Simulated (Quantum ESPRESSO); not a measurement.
# S in NaTaO$_{3}$: quadrupolar couplings

Host, cell and atoms relaxed with PBE and no dispersion term (field gradients by a PBE PAW density (pw.x of a modified build of Quantum ESPRESSO, JTH datasets) with the all-electron reconstruction of Petrilli and co-workers, 30 Ha, k-mesh 6×6×6 through Γ):

```tsv
site	site symmetry	Vzz (10²¹ V/m²)	η_Q	∣C_Q∣ (MHz)
Na (atom 1)	m-3m	0	–	0 (²³Na)
Ta (atom 2)	m-3m	0	–	0 (¹⁸¹Ta)
O (atoms 3, 4, 5)	4/mmm	1.35	0.00	0.84 (¹⁷O)
```

Its cell: a = 3.9704 Å, b = 3.9704 Å, c = 3.9704 Å, α = 90.00°, β = 90.00°, γ = 90.00°.

Changed cell (atom 3 is the new one; 30 Ha, k-mesh 6×6×6 through Γ):

```
NaTaO2S
1.0
    3.94156     0.00000     0.00000
    0.00000     4.99602     0.00000
    0.00000     0.00000     3.94156
Na Ta S O
1 1 1 2
Cartesian
  0.00000   0.00000   0.00000
  1.97078   2.49801   1.97078
  1.97078   0.00000   1.97078
  0.00000   2.49801   1.97078
  1.97078   2.49801   0.00000
```
The cell was made here from a computed Materials Project entry: one of 3 O replaced by S, cell and atoms relaxed (PBE without dispersion, pw.x of Quantum ESPRESSO, symmetry kept). The parent is NaTaO3 in Pm-3m; whether this form has been observed was not checked. The swapped cell is a model, not a known phase. Stability against distortions was not tested. The run has no spin polarisation.

Quadrupole moments taken as inputs (sizes, barn, from the tables of PySCF and pymatgen): ²³Na 0.104, ¹⁸¹Ta 3.17, ¹⁷O 0.0256, ³³S 0.0678.

Principal values are ordered |Vxx| ≤ |Vyy| ≤ |Vzz|, η = (Vxx − Vyy)/Vzz, and C_Q = eQVzz/h is given by its size. Cores are frozen. Against all-electron runs on small test molecules, this scheme's |Vzz| missed by −3 % on S, −2 to +6 % on O. Na, Ta had no test against all-electron runs. Spin–orbit coupling is left out, a limit on Ta. Static lattice: thermal averaging is not included.

Problem. What do the sites of the changed cell show?

Solution. 
| site | distance to atom 3 (Å) | Vzz (10²¹ V/m²) | η_Q | ∣C_Q∣ (MHz) |
|---|---|---|---|---|
| Na (atom 1) | 2.79 | 1.39 | 0.00 | 3.51 |
| Ta (atom 2) | 2.50 | 54.19 | 0.00 | 4150 |
| S (atom 3) | – | 7.24 | 0.00 | 11.9 |
| O (atoms 4, 5) | 3.18 | -3.06 | 0.75 | 1.89 |
The swap repeats in every cell, so this is an ordered compound and not a dilute impurity.
